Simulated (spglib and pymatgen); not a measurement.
Simulated powder pattern, Fe Kα, λ = 1.93735 Å (kinematic, ideal powder, no thermal factors, no anomalous dispersion; the 14 strongest lines at most, above 1 %, up to 2θ = 90°):

```json
[
 {"2θ (°)": "32.93", "I/Imax (%)": "9.4"},
 {"2θ (°)": "38.49", "I/Imax (%)": "20"},
 {"2θ (°)": "41.25", "I/Imax (%)": "26"},
 {"2θ (°)": "45.77", "I/Imax (%)": "100"},
 {"2θ (°)": "47.08", "I/Imax (%)": "23"},
 {"2θ (°)": "47.44", "I/Imax (%)": "55"},
 {"2θ (°)": "50.14", "I/Imax (%)": "13"},
 {"2θ (°)": "57.38", "I/Imax (%)": "8.5"},
 {"2θ (°)": "58.65", "I/Imax (%)": "14"},
 {"2θ (°)": "61.00", "I/Imax (%)": "12"},
 {"2θ (°)": "69.07", "I/Imax (%)": "10"},
 {"2θ (°)": "74.76", "I/Imax (%)": "25"},
 {"2θ (°)": "82.49", "I/Imax (%)": "8.5"},
 {"2θ (°)": "83.47", "I/Imax (%)": "9.5"}
]
```

Q: Which structure gives this pattern?
A. Zr5Sb3C, P6₃/mcm (No. 193), a = b = 8.4012 Å, c = 5.8771 Å, α = β = 90.00°, γ = 120.00°
B. Zr5AlSb3, P6₃/mcm (No. 193), a = b = 8.6981 Å, c = 5.8403 Å, α = β = 90.00°, γ = 120.00°
C. Zr5Al3C, P6₃/mcm (No. 193), a = b = 8.3385 Å, c = 5.6245 Å, α = β = 90.00°, γ = 120.00°
D. Zr3Al3C5, P6₃/mmc (No. 194), a = b = 3.3475 Å, c = 27.6224 Å, α = β = 90.00°, γ = 120.00°

A: A, Zr5Sb3C, P6₃/mcm (No. 193), a = b = 8.4012 Å, c = 5.8771 Å, α = β = 90.00°, γ = 120.00°

Other candidates: Zr5AlSb3, DFT-relaxed, Materials Project mp-1106245; Zr5Al3C, DFT-relaxed, Materials Project mp-972176; Zr3Al3C5, DFT-relaxed, Materials Project mp-570419.

Structure: Materials Project mp-1105738, relaxed with DFT. Analysis: spglib and pymatgen, 0.01 Å.
